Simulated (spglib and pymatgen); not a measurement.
Nb3WSe8: a form to analyse

Space group Cm (No. 8); a = 26.766 Å, b = 3.455 Å, c = 5.983 Å, α = γ = 90.00°, β = 94.49°

```csv
atom,site,symmetry,x,y,z
Nb,2a,m,0.2497,0.5000,0.2500
Nb,2a,m,0.4999,0.0000,0.4897
Nb,2a,m,0.2498,0.0000,0.7502
W,2a,m,0.4999,0.5000,0.0086
Se,2a,m,0.0629,0.0000,0.3499
Se,2a,m,0.3130,0.5000,0.6055
Se,2a,m,0.0601,0.5000,0.8601
Se,2a,m,0.3130,0.0000,0.1056
Se,2a,m,0.1866,0.5000,0.5616
Se,2a,m,0.4397,0.0000,0.8179
Se,2a,m,0.1865,0.0000,0.0614
Se,2a,m,0.4370,0.5000,0.3056
```

### Question
Compute the powder pattern for Cu Kα radiation (λ = 1.54184 Å).

### Answer
Simulated powder pattern, Cu Kα, λ = 1.54184 Å (kinematic, ideal powder, no thermal factors, no anomalous dispersion; the 30 strongest lines at most, above 1 %, up to 2θ = 90°):

```tsv
2θ (°)	I/Imax (%)	hkl
6.62	14	(200)
13.27	100	(400)
30.19	17	(-2 0 2)
30.21	34	(111)
31.19	21	(-3 1 1)
31.24	9.8	(202)
34.89	20	(-6 0 2)
34.97	41	(511)
37.50	55	(-7 1 1)
37.61	28	(602)
40.57	6.2	(12 0 0)
43.71	18	(-10 0 2)
43.84	35	(911)
47.32	17	(-11 1 1)
47.46	8.4	(10 0 2)
53.01	16	(020)
53.02	31	(-1 1 3)
54.86	5.4	(-5 1 3)
54.90	5.2	(420)
54.96	4.9	(313)
55.07	14	(16 0 0)
59.41	4.9	(-15 1 1)
65.04	6.5	(-6 2 2)
66.67	4.8	(-8 0 4)
66.80	10	(622)
71.07	8.5	(-10 2 2)
79.81	9.4	(-17 1 3)
79.96	9.5	(16 2 0)
80.12	9.4	(15 1 3)
89.38	4.7	(-23 1 1)
```

Structure: Materials Project mp-1220566, relaxed with DFT. Worked out with spglib and pymatgen to 0.01 Å.
